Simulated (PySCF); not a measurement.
Gas-phase reaction: 2 SiH2ClNH2 ⇌ N + NH3 + 2 Cl + Si2H5

Method: PySCF energies plus ideal-gas RRHO corrections (1 bar). † marks an energy on the PBE0/def2-TZVP geometry and frequencies; other levels use their own. CCSD(T) freezes the core. 6-31G* has spherical d functions here. Open shells (unrestricted): N (multiplicity 4), Cl (multiplicity 2, electronic degeneracy 6), Si2H5 (multiplicity 2); the rest are closed-shell singlets. Spin-orbit splitting is ignored; it lowers the true energy and changes the entropy of Cl. B3LYP is the form with VWN-RPA correlation. SiH2ClNH2, Si2H5: computed as isolated molecules; such fragments, hydroxides, amides, oligomers or adducts are transient or little studied in the gas. CCSD(T) isn't extrapolated to the basis-set limit; its ΔH°(298 K) is 1212.8 kJ in def2-SVP and 1318.2 kJ in def2-TZVPP. The harmonic model lacks anharmonicity and excited electronic states, which grow with temperature; levels with a mode under 35 cm⁻¹ are left out. Internal rotation in SiH2ClNH2, Si2H5 is treated as a harmonic vibration of one conformer, which makes the entropy rough.

ΔH° and ΔS° at 298 K: B3LYP/6-31G* 1284 kJ, 388 J/K; BLYP/def2-TZVP† 1330 kJ, 386 J/K; CCSD(T)/def2-SVP† 1213 kJ, 386 J/K.

Problem. With the heat capacities included, give log10 K (1 bar) at 500, 600, 800, 1600, 2000 K from B3LYP/6-31G*, BLYP/def2-TZVP†, CCSD(T)/def2-SVP†.

Solution. 
| T (K) | B3LYP/6-31G* | BLYP/def2-TZVP† | CCSD(T)/def2-SVP† |
|---|---|---|---|
| 500 | -113.8 | -118.7 | -106.4 |
| 600 | -91.4 | -95.5 | -85.3 |
| 800 | -63.4 | -66.5 | -58.8 |
| 1600 | -21.4 | -23.0 | -19.2 |
| 2000 | -13.1 | -14.3 | -11.3 |
